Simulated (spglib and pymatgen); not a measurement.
Data:

```xyz
14
Lattice="6.9879 0.0000 0.0000 0.0000 6.9879 0.0000 0.0000 0.0000 3.7199" Properties=species:S:1:pos:R:3 pbc="T T T"
Hf     3.4939     3.4939     0.0000
Hf     0.0000     0.0000     1.8599
Ni     1.0900     4.1274     1.8599
Ni     5.8979     2.8605     1.8599
Ni     6.3544     4.5839     0.0000
Ni     0.6335     2.4040     0.0000
Ni     4.5839     6.3544     0.0000
Ni     2.4040     0.6335     0.0000
Ni     2.8605     5.8979     1.8599
Ni     4.1274     1.0900     1.8599
As     5.0063     5.0063     1.8599
As     1.9816     1.9816     1.8599
As     5.4755     1.5124     0.0000
As     1.5124     5.4755     0.0000
```

Task: What is the symmetry of this crystal? Give space group, standard cell and sites.

Result: Tetragonal, point group 4/mmm, Pearson symbol tP14; the primitive cell holds 14 atoms. Sites, in one of the equivalent choices of origin:

Space group P4₂/mnm (No. 136); a = b = 6.9879 Å, c = 3.7199 Å, α = β = γ = 90.00°

```
atom  site  symmetry       x       y       z
----  ----  --------  ------  ------  ------
Hf      2b      m.mm  0.0000  0.0000  0.5000
Ni      8i       m..  0.0907  0.3440  0.0000
As      4g      m.2m  0.2836  0.2836  0.5000
```

Coordinates from mp-1104089 of the Materials Project (computed, not measured). Worked out with spglib and pymatgen to 0.01 Å.
